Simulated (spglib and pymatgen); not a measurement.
## NaCaVO$_{4}$ in Cmcm

Space group Cmcm (No. 63); a = 5.978 Å, b = 9.419 Å, c = 7.205 Å, α = 90.00°, β = 90.00°, γ = 90.00°

```json
[
 {"atom": "Na", "site": "4c", "symmetry": "m2m", "x": "0.0000", "y": "0.1786", "z": "0.2500"},
 {"atom": "Ca", "site": "4b", "symmetry": "2/m..", "x": "0.0000", "y": "0.5000", "z": "0.0000"},
 {"atom": "V", "site": "4c", "symmetry": "m2m", "x": "0.0000", "y": "0.1480", "z": "0.7500"},
 {"atom": "O", "site": "8f", "symmetry": "m..", "x": "0.0000", "y": "0.7452", "z": "0.0566"},
 {"atom": "O", "site": "8g", "symmetry": "..m", "x": "0.2596", "y": "0.4627", "z": "0.2500"}
]
```

Generate every atomic position in the conventional cell.

28 atoms, in fractional coordinates:

```tsv
atom	x	y	z
Na	0.0000	0.1786	0.2500
Na	0.0000	0.8214	0.7500
Na	0.5000	0.3214	0.7500
Na	0.5000	0.6786	0.2500
Ca	0.0000	0.5000	0.0000
Ca	0.0000	0.5000	0.5000
Ca	0.5000	0.0000	0.0000
Ca	0.5000	0.0000	0.5000
V	0.0000	0.1480	0.7500
V	0.0000	0.8520	0.2500
V	0.5000	0.3520	0.2500
V	0.5000	0.6480	0.7500
O	0.0000	0.2548	0.5566
O	0.0000	0.2548	0.9434
O	0.0000	0.7452	0.0566
O	0.0000	0.7452	0.4434
O	0.5000	0.2452	0.0566
O	0.5000	0.2452	0.4434
O	0.5000	0.7548	0.5566
O	0.5000	0.7548	0.9434
O	0.2404	0.0373	0.7500
O	0.2404	0.9627	0.2500
O	0.2596	0.4627	0.2500
O	0.2596	0.5373	0.7500
O	0.7404	0.4627	0.2500
O	0.7404	0.5373	0.7500
O	0.7596	0.0373	0.7500
O	0.7596	0.9627	0.2500
```

The structure is the DFT-relaxed one (GGA, GGA+U or r2SCAN) of Materials Project entry mp-19302. Worked out with spglib and pymatgen to 0.01 Å.
